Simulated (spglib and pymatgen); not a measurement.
Space group Cmcm (No. 63); a = 4.2145 Å, b = 10.6552 Å, c = 13.7291 Å, α = β = γ = 90.00°

```json
[
 {"atom": "Tm", "site": "8f", "symmetry": "m..", "x": "0.0000", "y": "0.0785", "z": "0.6127"},
 {"atom": "Tm", "site": "4c", "symmetry": "m2m", "x": "0.0000", "y": "0.6480", "z": "0.2500"},
 {"atom": "Ge", "site": "8f", "symmetry": "m..", "x": "0.0000", "y": "0.6152", "z": "0.0407"},
 {"atom": "Ge", "site": "4c", "symmetry": "m2m", "x": "0.0000", "y": "0.3381", "z": "0.2500"},
 {"atom": "Ru", "site": "8f", "symmetry": "m..", "x": "0.0000", "y": "0.2129", "z": "0.0826"}
]
```

All Ge atoms are moved by 0.15 Å along [110], the rest is kept.

### Question
Give the symmetry of the changed crystal and its independent sites.

### Answer
Monoclinic, point group m (order 2, from 8), Pearson symbol mP16. Geometry alone; nothing is said of energy. Sites in one of the equivalent settings:

Space group Pm (No. 6); a = 4.215 Å, b = 13.729 Å, c = 5.729 Å, α = γ = 90.00°, β = 111.58°

```
atom  site  symmetry       x       y       z
----  ----  --------  ------  ------  ------
Tm      2c         1  0.0785  0.3627  0.1569
Tm      2c         1  0.9215  0.1373  0.8431
Tm      1b         m  0.3520  0.5000  0.7040
Tm      1a         m  0.6480  0.0000  0.2960
Ge      2c         1  0.3848  0.2907  0.7958
Ge      2c         1  0.6152  0.2093  0.2566
Ge      1b         m  0.6619  0.5000  0.3499
Ge      1a         m  0.3381  0.0000  0.7025
Ru      2c         1  0.2129  0.1674  0.4257
Ru      2c         1  0.7871  0.3326  0.5743
```

Structure: Materials Project mp-1105861, relaxed with DFT. (spglib and pymatgen; tolerance 0.01 Å.)
